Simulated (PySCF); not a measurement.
Gas-phase reaction: 2 CCl₃ ⇌ 2 CCl₂ + Cl₂

Energies from PySCF, thermal terms from the rigid-rotor harmonic-oscillator model, ideal gas at 1 bar. Table values come from the NASA 1993 polynomials. † marks an energy on the PBE0/def2-TZVP geometry and frequencies; other levels use their own. CCSD(T) freezes the core. 6-31G* has spherical d functions here. Open shells (unrestricted): CCl₃ (multiplicity 2); the rest are closed-shell singlets. B3LYP is the form with VWN-RPA correlation. CCSD(T) isn't extrapolated to the basis-set limit; its ΔH°(298 K) is 344.0 kJ in def2-SVP and 309.3 kJ in def2-TZVPP. The harmonic model lacks anharmonicity and excited electronic states, which grow with temperature; levels with a mode under 35 cm⁻¹ are left out. The table's entry may be an old estimate for CCl₃, CCl₂ (not checked at source). Warning, large T1 diagnostic: CCl₂ (CCSD(T)/def2-SVP†).

```tsv
level	ΔH°(298 K), kJ	minus table	ΔG°(2500 K), kJ
table	318.0	-	-71.1
B3LYP/6-31G*	337.7	19.7	-18.6
B3LYP/def2-TZVP†	307.1	-10.9	-40.4
CCSD(T)/def2-SVP†	344.0	26.0	-3.5
HF/def2-TZVP†	368.3	50.3	20.8
PBE0/def2-QZVP†	357.2	39.2	9.7
r2SCAN/def2-TZVP†	359.9	41.9	12.4
```
